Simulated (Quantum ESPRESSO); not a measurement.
## An isovalent swap in ZnS: field gradients

Host, cell and atoms relaxed with PBE and no dispersion term (field gradients by PBE PAW (JTH datasets; density from pw.x of a modified build of Quantum ESPRESSO, gradients reconstructed from it by a script), 20 Ha, k-mesh 7×7×4 through Γ):

```
site             site symmetry  Vzz (a.u.)   η_Q        ∣C_Q∣ (MHz)
---------------  -------------  ----------  ----  -----------------
Zn (atoms 1, 2)             3m  under 0.02     –  under 0.70 (⁶⁷Zn)
S (atoms 3, 4)              3m       0.027  0.00         0.43 (³³S)
```

Its cell: a = b = 3.8407 Å, c = 6.2967 Å, α = β = 90.00°, γ = 120.00°.

Changed cell (atom 1 is the new one; 20 Ha, k-mesh 7×7×4 through Γ):

```xyz
4
Lattice="3.9407 0.0000 0.0000 -1.9704 3.4128 0.0000 0.0000 0.0000 6.4261" Properties=species:S:1:pos:R:3 pbc="T T T"
Mg     0.0000     2.2752    -0.0091
Zn     1.9704     1.1376     3.2153
S      0.0000     2.2752     2.4700
S      1.9704     1.1376     5.5695
```
The cell was made here from a computed Materials Project entry: one of 2 Zn replaced by Mg, cell and atoms relaxed (PBE without dispersion, pw.x of Quantum ESPRESSO, symmetry kept). The parent is ZnS in P6₃mc. The swapped cell is a model, not a known phase. Stability against distortions was not tested.

Quadrupole moments taken as inputs (sizes, barn, from the tables of PySCF and pymatgen): ⁶⁷Zn 0.15, ³³S 0.0678, ²⁵Mg 0.199.

Principal values are ordered |Vxx| ≤ |Vyy| ≤ |Vzz|, η = (Vxx − Vyy)/Vzz, and C_Q = eQVzz/h is given by its size. Cores are frozen. Against all-electron runs on small test molecules, this scheme's |Vzz| missed by +4 % on Zn, −3 % on S. Static lattice: thermal averaging is not included.

What do the sites of the changed cell show?


| site | distance to atom 1 (Å) | Vzz (a.u.) | η_Q | ∣C_Q∣ (MHz) |
|---|---|---|---|---|
| Mg (atom 1) | – | under 0.02 | – | under 0.94 |
| Zn (atom 2) | 3.93 | -0.055 | 0.00 | 1.95 |
| S1 (atom 3) | 2.48 | -0.457 | 0.00 | 7.28 |
| S2 (atom 4) | 2.43 | 0.455 | 0.00 | 7.26 |
The swap repeats in every cell, so this is an ordered compound and not a dilute impurity.
